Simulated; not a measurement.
Input (B3LYP/6-31G* with LANL2DZ past Ar): The .json file joins the Basis Set Exchange's 6-31G* for atoms up to Ar and LANL2DZ past it.

Input for the program:
```yaml
crystal:
  periodic: [false, false, false]
  atoms:
    - {symbol: Pb, position_ang: [0.01776733, -0.00748340, 0.24093975]}
    - {symbol: F, position_ang: [0.69584249, 1.34694753, -1.11411949]}
    - {symbol: F, position_ang: [-0.85772262, -1.27876545, -1.08110937]}
basis:
  gaussian:
    orbitals: 6-31Gs+LANL2DZ.json
hamiltonian:
  xc: {name: B3LYP}
total_charge: -1
magnetization: {spin_polarized: true, initial_magnetization: 1}
phonons: {temperatures: {t_min: 298.15, t_max: 298.15, t_step: 100}}
```

Output:

```
Functional definition: B3LYP
integrals: 0.01 GiB planned
404 factors; integrals over basis functions are off by at most 1.3e-4 eV
mean field: 0.11 GiB planned
mean field evaluation 1: about -5529.7810 eV, gradient 8.5e0 eV
mean field evaluation 2: about -5529.5182 eV, gradient 1.3e1 eV
mean field evaluation 4: about -5530.0367 eV, gradient 1.9e-1 eV
mean field evaluation 8: about -5530.0505 eV, gradient 2.2e-3 eV
mean field -5530.05052735 eV, -203.2256084772 hartree, gradient 2.6e-5 eV, S^2 0.750602; 0 other end points of the search recorded, 0 dependent functions left out
the calculation of the forces begins
reference -5530.05072132 eV, -203.2256156056 hartree; 12, 11 occupied and 26, 27 virtual orbitals, 404 factors
these checks for a lower state are left out or cut short: stability, starts, cluster_reference, orbital_swaps, neighbouring_geometries, increment
integrals: 0.01 GiB planned
404 factors; integrals over basis functions are off by at most 1.3e-4 eV
mean field: 0.11 GiB planned
mean field evaluation 16: about -5530.0370 eV, gradient 8.1e-2 eV
mean field -5530.05049901 eV, -203.2256074356 hartree, gradient 1.5e-6 eV, S^2 0.750602; 0 other end points of the search recorded, 0 dependent functions left out
the calculation of the forces begins
reference -5530.05069304 eV, -203.2256145662 hartree; 12, 11 occupied and 26, 27 virtual orbitals, 404 factors
these checks for a lower state are left out or cut short: stability, starts, cluster_reference, orbital_swaps, neighbouring_geometries, increment
integrals: 0.01 GiB planned
404 factors; integrals over basis functions are off by at most 1.3e-4 eV
mean field: 0.11 GiB planned
mean field -5530.05049843 eV, -203.2256074144 hartree, gradient 1.6e-6 eV, S^2 0.750603; 0 other end points of the search recorded, 0 dependent functions left out
the calculation of the forces begins
reference -5530.05069234 eV, -203.2256145406 hartree; 12, 11 occupied and 26, 27 virtual orbitals, 404 factors
these checks for a lower state are left out or cut short: stability, starts, cluster_reference, orbital_swaps, neighbouring_geometries, increment
integrals: 0.01 GiB planned
404 factors; integrals over basis functions are off by at most 1.3e-4 eV
mean field: 0.11 GiB planned
mean field evaluation 32: about -5530.0505 eV, gradient 1.7e-5 eV
mean field -5530.05050591 eV, -203.2256076893 hartree, gradient 1.5e-6 eV, S^2 0.750602; 0 other end points of the search recorded, 0 dependent functions left out
the calculation of the forces begins
reference -5530.05069992 eV, -203.2256148190 hartree; 12, 11 occupied and 26, 27 virtual orbitals, 404 factors
these checks for a lower state are left out or cut short: stability, starts, cluster_reference, orbital_swaps, neighbouring_geometries, increment
integrals: 0.01 GiB planned
404 factors; integrals over basis functions are off by at most 1.3e-4 eV
mean field: 0.11 GiB planned
mean field -5530.05050579 eV, -203.2256076850 hartree, gradient 1.9e-6 eV, S^2 0.750603; 0 other end points of the search recorded, 0 dependent functions left out
the calculation of the forces begins
reference -5530.05069973 eV, -203.2256148121 hartree; 12, 11 occupied and 26, 27 virtual orbitals, 404 factors
these checks for a lower state are left out or cut short: stability, starts, cluster_reference, orbital_swaps, neighbouring_geometries, increment
integrals: 0.01 GiB planned
404 factors; integrals over basis functions are off by at most 1.3e-4 eV
mean field: 0.11 GiB planned
mean field -5530.05051744 eV, -203.2256081130 hartree, gradient 2.3e-6 eV, S^2 0.750603; 0 other end points of the search recorded, 0 dependent functions left out
the calculation of the forces begins
reference -5530.05071137 eV, -203.2256152400 hartree; 12, 11 occupied and 26, 27 virtual orbitals, 404 factors
these checks for a lower state are left out or cut short: stability, starts, cluster_reference, orbital_swaps, neighbouring_geometries, increment
integrals: 0.01 GiB planned
404 factors; integrals over basis functions are off by at most 1.3e-4 eV
mean field: 0.11 GiB planned
mean field -5530.05051771 eV, -203.2256081230 hartree, gradient 1.9e-6 eV, S^2 0.750602; 0 other end points of the search recorded, 0 dependent functions left out
the calculation of the forces begins
reference -5530.05071172 eV, -203.2256152528 hartree; 12, 11 occupied and 26, 27 virtual orbitals, 404 factors
Total energy: -5530.05072132 eV, -203.2256156056 hartree
Atom 0 at     0.017767    -0.007483     0.240940 Å, force     0.000011    -0.000005     0.000155 eV/Å
Atom 1 at     0.695842     1.346948    -1.114119 Å, force    -0.000003     0.000008    -0.000078 eV/Å
Atom 2 at    -0.857723    -1.278765    -1.081109 Å, force    -0.000009    -0.000003    -0.000078 eV/Å
Dipole moment:     0.058460    -0.024623     0.792760 e Å
Vibrations: 168.80 428.64 447.08 cm⁻¹, zero-point energy 0.064752 eV
```

The blocks after the first are displaced geometries, from whose forces the wavenumbers follow.

The dipole moment of an ion depends on the origin.
